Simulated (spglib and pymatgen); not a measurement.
## DyAgSe2 in I4₁md

Space group I4₁md (No. 109); a = b = 5.627 Å, c = 12.326 Å, α = β = γ = 90.00°

| atom | site | symmetry | x | y | z |
|---|---|---|---|---|---|
| Dy | 4a | 2mm. | 0.0000 | 0.0000 | 0.5012 |
| Ag | 4a | 2mm. | 0.0000 | 0.0000 | 0.0404 |
| Se | 4a | 2mm. | 0.0000 | 0.0000 | 0.7311 |
| Se | 4a | 2mm. | 0.0000 | 0.0000 | 0.2673 |

In the conventional cell, repeated periodically, the Ag atom at (0.0000, 0.0000, 0.0404) of the first cell is removed; no atom relaxes.

### Question
Which space group has the crystal after this change?

### Answer
Orthorhombic, point group mm2 (order 4, from 8), Pearson symbol oP15. Sites in one of the equivalent settings:

Space group Pmm2 (No. 25); a = 5.6273 Å, b = 5.6273 Å, c = 12.3257 Å, α = 90.00°, β = 90.00°, γ = 90.00°

| atom | site | symmetry | x | y | z |
|---|---|---|---|---|---|
| Dy | 1b | mm2 | 0.0000 | 0.5000 | 0.7512 |
| Dy | 1d | mm2 | 0.5000 | 0.5000 | 0.0012 |
| Ag | 1c | mm2 | 0.5000 | 0.0000 | 0.7904 |
| Se | 1b | mm2 | 0.0000 | 0.5000 | 0.9811 |
| Se | 1d | mm2 | 0.5000 | 0.5000 | 0.2311 |
| Se | 1c | mm2 | 0.5000 | 0.0000 | 0.0173 |
| Se | 1d | mm2 | 0.5000 | 0.5000 | 0.7673 |
| Dy | 1c | mm2 | 0.5000 | 0.0000 | 0.2512 |
| Dy | 1a | mm2 | 0.0000 | 0.0000 | 0.5012 |
| Ag | 1b | mm2 | 0.0000 | 0.5000 | 0.2904 |
| Ag | 1d | mm2 | 0.5000 | 0.5000 | 0.5404 |
| Se | 1c | mm2 | 0.5000 | 0.0000 | 0.4811 |
| Se | 1a | mm2 | 0.0000 | 0.0000 | 0.7311 |
| Se | 1b | mm2 | 0.0000 | 0.5000 | 0.5173 |
| Se | 1a | mm2 | 0.0000 | 0.0000 | 0.2673 |

Structure: Materials Project mp-1095026, relaxed with DFT. Analysis: spglib and pymatgen, 0.01 Å.
